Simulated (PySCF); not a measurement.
Si(H)2(vinyl)2 (C4H8Si), SMILES [SiH2](C=C)C=C. Geometry: B3LYP-D3(BJ)/def2-SVP. Other conformers were not sampled.

Computed equilibrium geometry at B3LYP-D3(BJ)/def2-SVP (PySCF confirms it by a frequency run) as Cartesian coordinates in Å, and its point group (one conformer of several):
point group C2.
```xyz
13

Si     0.0000     0.0000    -0.6746
C     -1.4747     0.4672     0.3854
C     -2.6465    -0.1828     0.3621
C      1.4747    -0.4672     0.3854
C      2.6465     0.1828     0.3621
H     -0.4162    -1.1471    -1.5377
H      0.4162     1.1471    -1.5377
H     -1.3688     1.3157     1.0758
H     -3.4894     0.1068     1.0004
H     -2.8183    -1.0387    -0.3011
H      1.3688    -1.3157     1.0758
H      3.4894    -0.1068     1.0004
H      2.8183     1.0387    -0.3011
```
